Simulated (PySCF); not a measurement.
Gas-phase reaction: 3 BF₃ + 2 N → 3 BF + 2 NF₃

Energies from PySCF, thermal terms from the rigid-rotor harmonic-oscillator model, ideal gas at 1 bar. 'Table' is the NASA 1993 thermochemical table (part measured, part estimated). After a fit of one offset per element over all species, the range-separated, M06-2X, PBE0/def2-QZVP and CCSD(T)/def2-TZVPP enthalpies, where run, lie to one side of the table for NF₃ (-20 kJ/mol): a fault of the table's entry, another state or a shared error of the levels is possible; this was not checked at source. † marks an energy on the PBE0/def2-TZVP geometry and frequencies; other levels use their own. CCSD(T) freezes the core. 6-31G* has spherical d functions here. Open shells (unrestricted): N (multiplicity 4); the rest are closed-shell singlets. B3LYP is the form with VWN-RPA correlation. CCSD(T) isn't extrapolated to the basis-set limit; its ΔH°(298 K) is 2017.0 kJ in def2-SVP and 1906.7 kJ in def2-TZVPP. The harmonic model lacks anharmonicity and excited electronic states, which grow with temperature; levels with a mode under 35 cm⁻¹ are left out. The table's entry may be an old estimate for BF (not checked at source).

ΔH° and ΔS° at 298 K: table 1850 kJ, 53 J/K; B3LYP/6-31G* 1850 kJ, 53 J/K; CCSD(T)/def2-TZVPP† 1907 kJ, 50 J/K; HF/6-31G* 2532 kJ, 48 J/K; HF/def2-TZVP† 2488 kJ, 50 J/K; M06-2X/def2-TZVP† 1921 kJ, 50 J/K.

Question: With the heat capacities included, give log10 K at 600, 1200, 1400, 2000, 2500 K for each.

Answer: 
```tsv
T (K)	table	B3LYP/6-31G*	CCSD(T)/def2-TZVPP†	HF/6-31G*	HF/def2-TZVP†	M06-2X/def2-TZVP†
600	-158.3	-158.3	-163.4	-218.0	-214.0	-164.7
1200	-77.7	-77.8	-80.5	-108.0	-105.8	-81.1
1400	-66.2	-66.3	-68.7	-92.3	-90.3	-69.2
2000	-45.5	-45.7	-47.4	-64.1	-62.6	-47.8
2500	-35.9	-36.1	-37.5	-50.9	-49.7	-37.9
```
Ten kJ in ΔG° is worth 0.87 decades in K at 600 K and 0.21 at 2500 K. Holding ΔH° and ΔS° at their 298 K values would give -35.9 (table), -35.9 (B3LYP/6-31G*), -37.2 (CCSD(T)/def2-TZVPP†) at 2500 K.
